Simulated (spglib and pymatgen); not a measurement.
An unreduced description of a crystal follows.

```yaml
crystal:
  lattice:
    - [-3.35827, 0.00000, 4.81861]
    - [-8.34456, -2.89454, 4.81861]
    - [9.97259, 0.00000, 0.00000]
  atoms:
    - { symbol: Gd, position: [0.04368, 0.78951, 0.53776] }
    - { symbol: O, position: [0.88848, 0.26155, 0.32048] }
    - { symbol: O, position: [0.22976, 0.78951, 0.80759] }
    - { symbol: O, position: [0.25480, 0.26155, 0.22708] }
    - { symbol: O, position: [0.19888, 0.31747, 0.75504] }
    - { symbol: O, position: [0.85760, 0.78951, 0.26793] }
    - { symbol: O, position: [0.83256, 0.31747, 0.84844] }
    - { symbol: Ru, position: [0.54368, 0.78951, 0.03776] }
    - { symbol: Sr, position: [0.30897, 0.78951, 0.29158] }
    - { symbol: Sr, position: [0.77839, 0.78951, 0.78394] }
```

What is the symmetry of this crystal? Give space group, standard cell and sites.

Monoclinic, point group 2/m, Pearson symbol mS20; the primitive cell holds 10 atoms. Sites, in one of the equivalent choices of origin:

Space group C2/m (No. 12); a = 9.9726 Å, b = 5.7891 Å, c = 5.8734 Å, α = γ = 90.00°, β = 124.87°

```tsv
atom	site	symmetry	x	y	z
Sr	4i	m	0.2462	0.0000	0.7347
Gd	2a	2/m	0.0000	0.0000	0.0000
Ru	2d	2/m	0.0000	0.5000	0.5000
O	4i	m	0.2698	0.0000	0.1861
O	8j	1	0.0467	0.2640	0.3168
```

The structure is the DFT-relaxed one (GGA, GGA+U or r2SCAN) of Materials Project entry mp-1080787. By spglib and pymatgen, symprec 0.01 Å.
